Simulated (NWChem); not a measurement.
|  | SMILES | formula | geometry optimised at |
|---|---|---|---|
| A | [OH][In]([I])[I] | InHOI2 | PBE0/def2-SVP |
| B | [CH3][Zn][S]C | C2H6SZn | PBE0/def2-SVP |
| C | F[Si](F)(F)[SiH3] | Si2H3F3 | PBE0/def2-SVP |
| D | CO[Si@@H](F)C | C2H7FOSi | PBE0/def2-SVP |

Problem. Rank by dipole moment, lowest first, as NWChem gives it at Hartree-Fock/def2-TZVP; def2 core potentials past Kr. Flexible species stand in one conformer each, which need not be the lowest.

Solution. A (1.24 D), B (1.84 D), D (2.10 D), C (2.48 D)
